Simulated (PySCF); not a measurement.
Gas-phase reaction: Al₂H₆ + 2 NH₃ → 2 AlH₃.NH₃

Energies from PySCF, thermal terms from the rigid-rotor harmonic-oscillator model, ideal gas at 1 bar. † marks an energy on the PBE0/def2-TZVP geometry and frequencies. CCSD(T) freezes the core. All species are closed-shell singlets. Adducts (AlH₃.NH₃) have no counterpoise correction, and HF, PBE, BLYP, B3LYP and PBE0 lack dispersion. Al₂H₆, AlH₃.NH₃: computed as isolated molecules; such fragments, hydroxides, amides, oligomers or adducts are transient or little studied in the gas. CCSD(T) isn't extrapolated to the basis-set limit; its ΔH°(298 K) is -123.7 kJ in def2-SVP and -88.7 kJ in def2-TZVPP. The harmonic model lacks anharmonicity and excited electronic states, which grow with temperature; levels with a mode under 35 cm⁻¹ are left out.

ΔH° and ΔS° at 298 K: CCSD(T)/def2-SVP† -124 kJ, -120 J/K; PBE/def2-TZVP† -77 kJ, -120 J/K; PBE0/def2-QZVP† -78 kJ, -120 J/K.

Q: With the heat capacities included, give log10 K (1 bar) at 500, 600, 1000, 1200, 1600 K from CCSD(T)/def2-SVP†, PBE/def2-TZVP†, PBE0/def2-QZVP†.

A: 
```csv
T (K),CCSD(T)/def2-SVP†,PBE/def2-TZVP†,PBE0/def2-QZVP†
500,6.7,1.8,1.9
600,4.6,0.5,0.6
1000,0.4,-2.0,-2.0
1200,-0.6,-2.6,-2.6
1600,-1.8,-3.3,-3.3
```
